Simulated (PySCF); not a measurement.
Gas-phase reaction: 2 SiH2(NH2)2 = SiN + SiH3 + 3 NH3

Computed with PySCF and rigid-rotor harmonic-oscillator thermochemistry at 1 bar. † marks an energy on the PBE0/def2-TZVP geometry and frequencies; other levels use their own. 6-31G* has spherical d functions here. Open shells (unrestricted): SiN (multiplicity 2), SiH3 (multiplicity 2); the rest are closed-shell singlets. B3LYP is the form with VWN-RPA correlation. No R ln 2 is added for the mirror-image form of SiH2(NH2)2. SiH2(NH2)2: computed as isolated molecules; such fragments, hydroxides, amides, oligomers or adducts are transient or little studied in the gas. The harmonic model lacks anharmonicity and excited electronic states, which grow with temperature; levels with a mode under 35 cm⁻¹ are left out. Internal rotation in SiH2(NH2)2 is treated as a harmonic vibration of one conformer, which makes the entropy rough.

ΔH° and ΔS° at 298 K: B3LYP/6-31G* 784 kJ, 435 J/K; B3LYP/def2-TZVP† 804 kJ, 431 J/K; PBE0/def2-TZVP 846 kJ, 431 J/K; r2SCAN/def2-TZVP† 841 kJ, 431 J/K; ωB97X-V/def2-TZVP† 889 kJ, 431 J/K.

### Question
With the heat capacities included, give log10 K (1 bar) at 500, 1400, 1600, 2000, 2500 K from B3LYP/6-31G*, B3LYP/def2-TZVP†, PBE0/def2-TZVP, r2SCAN/def2-TZVP†, ωB97X-V/def2-TZVP†.

### Answer
```
T (K)  B3LYP/6-31G*  B3LYP/def2-TZVP†  PBE0/def2-TZVP  r2SCAN/def2-TZVP†  ωB97X-V/def2-TZVP†
-----  ------------  ----------------  --------------  -----------------  ------------------
500           -59.2             -61.5           -66.0              -65.4               -70.4
1400           -7.8              -8.7           -10.3              -10.1               -11.8
1600           -4.3              -5.2            -6.6               -6.4                -7.9
2000            0.4              -0.3            -1.4               -1.3                -2.5
2500            4.0               3.4             2.5                2.6                 1.7
```
